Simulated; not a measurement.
Input file for the program: R-r2SCAN/def2-TZVPP on C2H8BN (SMILES BN(C)C), a point of a torsion scan.

Input for the program:
```yaml
crystal:
  periodic: [false, false, false]
  atoms:
    - {symbol: B, position_ang: [-0.85035704, 1.20878555, 0.59284288]}
    - {symbol: N, position_ang: [-0.28865766, 0.04162005, 0.11010403]}
    - {symbol: C, position_ang: [1.00904124, -0.45576304, 0.50323150]}
    - {symbol: C, position_ang: [-0.77009493, -0.63531717, -1.07458805]}
    - {symbol: H, position_ang: [-1.59955790, 1.81821626, -0.07132149]}
    - {symbol: H, position_ang: [-0.41941550, 1.66893524, 1.58245535]}
    - {symbol: H, position_ang: [0.98026244, -1.53804560, 0.67087426]}
    - {symbol: H, position_ang: [1.33235853, 0.03361191, 1.41825761]}
    - {symbol: H, position_ang: [1.74435000, -0.25326802, -0.28244471]}
    - {symbol: H, position_ang: [-1.71662023, -0.20474921, -1.38883715]}
    - {symbol: H, position_ang: [-0.05118346, -0.54983277, -1.89716225]}
    - {symbol: H, position_ang: [-0.91913011, -1.69993526, -0.86618387]}
basis:
  gaussian:
    orbitals: def2-TZVPP
hamiltonian:
  xc: {name: r2SCAN}
scf: {lower_state_search: off}
```

Q: What total energy does the run end on?

A: -160.5969 hartree.
